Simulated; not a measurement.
The molecule CuGe, multiplicity 4 (an upper state: multiplicity 2 came lower at PBE0/def2-TZVPP). No spin–orbit coupling. Cu is treated without relativity. Ge is treated without relativity.

Seven points along R, fitted to fifth degree in 1/R; most abundant isotopes. Runs in def2 and cc sets follow the lowest solution found near the PBE0 minimum.

The values were computed with an electronic-structure code (Gaussian orbitals). Values without a source in brackets are computed.

Energies at PBE0/def2-TZVPP:

```tsv
R (Å)	E (hartree)
2.131134	-3716.94438471
2.188423	-3716.94692159
2.241128	-3716.94811330
2.300708	-3716.94843819
2.360288	-3716.94793266
2.429035	-3716.94659315
2.509239	-3716.94432464
```

Task: With a reduced mass of 33.9920 u, find the minimum, the force constant and the constants.

Result: A fifth-degree polynomial in 1/R puts the minimum at r_e = 2.2915 Å with force constant 106 N/m. Then ω_e = (1/2πc)√(k/μ) = 230 cm⁻¹ and B_e = h/(8π²cμr_e²) = 0.09444 cm⁻¹; the cubic and quartic terms give α_e = 0.00062 and ω_e x_e = 1.2 cm⁻¹.

The program is a first-principles code.
